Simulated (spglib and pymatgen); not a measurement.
## SnO structure problem

Space group Cmce (No. 64); a = 5.474 Å, b = 5.476 Å, c = 10.222 Å, α = β = γ = 90.00°

```json
[
 {"atom": "Sn", "site": "8f", "symmetry": "m..", "x": "0.0000", "y": "0.2366", "z": "0.3639"},
 {"atom": "O", "site": "8e", "symmetry": ".2.", "x": "0.2500", "y": "0.4881", "z": "0.2500"}
]
```

### Question
With the formal charges Sn +2, O -2, give the electrostatic site potentials and the Ewald energy per formula unit.

### Answer
Ewald energy -38.35 eV per SnO (-3700 kJ/mol). Potentials: Sn (8f) -21.24 V, O (8e) 17.11 V (zero of potential: the cell average). This is the point-charge term alone, without repulsion, polarisation or covalency.

The structure is the DFT-relaxed one (GGA, GGA+U or r2SCAN) of Materials Project entry mp-545820. Analysis: spglib and pymatgen, 0.01 Å.
